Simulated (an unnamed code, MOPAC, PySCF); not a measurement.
Quantity: vertical ionisation energy (energy after one electron is removed minus that of the parent at the parent's geometry), in eV, for 18 gas-phase cases. Each level is set beside frozen-core CCSD(T)/cc-pVTZ (unnamed code) at the same geometry; that level has limits of its own, so these are differences and not errors against nature. The cases were drawn at random from main-group species without core potentials whose T1 diagnostic is under 0.02 (0.04 for open shells) and whose DFT solution showed no instability where it was tested. HF, MP2 and DFT values come from PySCF or the unnamed code, semi-empirical ones (differences of heats of formation) from MOPAC.

```tsv
case	reference level	PBE-D3(BJ)/def2-TZVP
`C=CCC` (C–C–C–C torsion 120°)	9.86	9.58
`CBBN` (C–B–B–N torsion 93°)	9.90	9.36
`COC`	10.09	9.71
`C=[Si](N)[SiH3]`	7.61	7.58
`C=CC[SiH3]` (C–C–C–Si torsion 106°)	9.51	9.18
`CC(C)Cl`	10.82	10.39
`CC#N`	12.35	12.00
`O=C=CO`	9.22	9.15
`B=C=B`	9.94	10.05
`B=NC=C`	9.24	9.06
`CN(C)C`	8.33	8.14
`OCSS`	9.49	9.13
`CC#N`	12.35	12.00
`[H]/N=[SiH]\C=[SiH2]` (N–Si–C–Si torsion 180°)	8.65	8.53
`BCNB`	10.07	9.83
`C[C@@H]1BC1`	9.52	9.22
`S`	10.30	10.34
`COC`	10.09	9.71
```

Problem. How far do PBE and the other levels lie from the reference level over this set, and where does PBE do worst and best?

Solution. 
```csv
level,cases,mean signed difference,mean absolute difference,largest
B3LYP-D3(BJ)/def2-TZVP,6,-0.077,0.144,-0.239
PBE-D3(BJ)/def2-TZVP,18,-0.245,0.261,-0.54
TPSSh-D3(BJ)/def2-TZVP,4,-0.247,0.247,-0.324
ωB97X-D3(BJ)/def2-TZVP,4,+0.034,0.035,+0.102
frozen-core MP2/cc-pVTZ,18,+0.188,0.188,+0.396
B3LYP/6-31G*,18,-0.270,0.279,-0.417
PBE/6-31G*,18,-0.399,0.401,-0.73
SVWN5/6-31G*,14,-0.199,0.267,-0.69
minus the HOMO energy of AM1,18,+0.144,0.367,-0.92
minus the HOMO energy of B3LYP-D3(BJ)/def2-TZVP,6,-2.60,2.60,-3.08
minus the HOMO energy of B3LYP/6-31G*,18,-2.96,2.96,-3.53
minus the HOMO energy of HF/3-21G,18,+0.345,0.44,+1.05
minus the HOMO energy of HF/6-31G*,18,+0.335,0.49,+1.28
minus the HOMO energy of HF/STO-3G,18,-1.69,1.69,-3.45
minus the HOMO energy of PBE-D3(BJ)/def2-TZVP,18,-3.70,3.70,-4.34
minus the HOMO energy of PM3,18,+0.300,0.51,+1.35
minus the HOMO energy of PM6,18,-0.086,0.314,-0.85
minus the HOMO energy of PM7,18,+0.141,0.402,+0.94
minus the HOMO energy of SVWN5/6-31G*,18,-3.91,3.91,-4.57
minus the HOMO energy of TPSSh-D3(BJ)/def2-TZVP,4,-3.10,3.10,-3.51
minus the HOMO energy of ωB97X-D3(BJ)/def2-TZVP,4,+0.021,0.092,+0.168
HF/6-31G*,18,-1.31,1.31,-1.97
HF/cc-pVTZ,18,-1.30,1.30,-1.80
```
PBE-D3(BJ)/def2-TZVP lies farthest off for `CBBN` (C–B–B–N torsion 93°) (-0.54 eV); `CC(C)Cl` (-0.44 eV); `COC` (-0.380 eV). It lies closest for `C=[Si](N)[SiH3]` (-0.027 eV); `S` (+0.043 eV); `O=C=CO` (-0.072 eV).
